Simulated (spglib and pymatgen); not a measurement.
```cif
data_Mg4O24Sr8W4
_chemical_formula_sum 'Sr8 Mg4 W4 O24'
_space_group_name_H-M_alt 'Fm-3m'
_space_group_IT_number 225
_space_group_name_Hall '-F 4 2 3'
_cell_length_a 8.02927
_cell_length_b 8.02927
_cell_length_c 8.02927
_cell_angle_alpha 90.000
_cell_angle_beta 90.000
_cell_angle_gamma 90.000
loop_
_atom_site_label
_atom_site_type_symbol
_atom_site_symmetry_multiplicity
_atom_site_Wyckoff_symbol
_atom_site_fract_x
_atom_site_fract_y
_atom_site_fract_z
_atom_site_occupancy
Sr1 Sr 8 c 0.25000 0.25000 0.25000 1
Mg1 Mg 4 b 0.50000 0.50000 0.50000 1
W1 W 4 a 0.00000 0.00000 0.00000 1
O1 O 24 e 0.00000 0.00000 0.24268 1
```

Problem. List the strongest reflections for neutron radiation (λ = 1.5401 Å).

Solution. Simulated powder pattern, neutron, λ = 1.5401 Å (kinematic, ideal powder, no thermal factors, coherent scattering alone; the 30 strongest lines at most, above 1 %, up to 2θ = 90°):

```csv
2θ (°),I/Imax (%),hkl
22.12,6.1,(200)
31.48,17,(220)
38.81,68,(222)
45.12,92,(400)
50.80,5.1,(420)
56.05,12,(422)
59.78,1.3,(511)+(333)
65.71,100,(440)
70.26,3.8,(442)+(600)
74.68,8.5,(620)
79.01,67,(622)
83.28,50,(444)
86.46,1.6,(551)+(711)
87.51,2.7,(640)
```

Structure: Materials Project mp-18848, relaxed with DFT. Worked out with spglib and pymatgen to 0.01 Å.
